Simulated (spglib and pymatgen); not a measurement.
Space group P2/m (No. 10); a = 5.9347 Å, b = 3.4885 Å, c = 6.5416 Å, α = γ = 90.00°, β = 91.47°

```json
[
 {"atom": "Ti", "site": "1h", "symmetry": "2/m", "x": "0.5000", "y": "0.5000", "z": "0.5000"},
 {"atom": "Cr", "site": "1c", "symmetry": "2/m", "x": "0.0000", "y": "0.0000", "z": "0.5000"},
 {"atom": "Ag", "site": "1a", "symmetry": "2/m", "x": "0.0000", "y": "0.0000", "z": "0.0000"},
 {"atom": "S", "site": "2m", "symmetry": "m", "x": "0.3293", "y": "0.0000", "z": "0.2861"},
 {"atom": "S", "site": "2n", "symmetry": "m", "x": "0.1674", "y": "0.5000", "z": "0.7111"}
]
```

### Question
Which lines does a powder of this crystal give with Ag Kα radiation (λ = 0.560885 Å)?

### Answer
Simulated powder pattern, Ag Kα, λ = 0.560885 Å (kinematic, ideal powder, no thermal factors, no anomalous dispersion; the 30 strongest lines at most, above 1 %, up to 2θ = 30°):

```tsv
2θ (°)	I/Imax (%)	hkl
5.42	78	(100)
7.22	33	(-1 0 1)
7.41	30	(101)
9.22	23	(010)
9.84	12	(002)
10.46	27	(011)
10.70	50	(110)
10.85	22	(200)
11.12	15	(-1 0 2)
11.36	13	(102)
11.72	34	(-1 1 1)
11.84	13	(111)
12.03	16	(201)
13.50	17	(012)
14.26	14	(210)
14.46	48	(-1 1 2)
14.48	53	(-2 0 2)
14.65	100	(112)
14.85	24	(202)
15.00	11	(-2 1 1)
18.50	28	(020)
18.76	54	(310)
19.75	17	(004)
22.39	19	(-1 1 4)
23.57	24	(-2 2 2)
23.81	11	(222)
24.20	10	(402)
27.06	11	(-3 1 4)
27.20	12	(024)
27.69	11	(314)
```

The structure is the DFT-relaxed one (GGA, GGA+U or r2SCAN) of Materials Project entry mp-1216979. By spglib and pymatgen, symprec 0.01 Å.
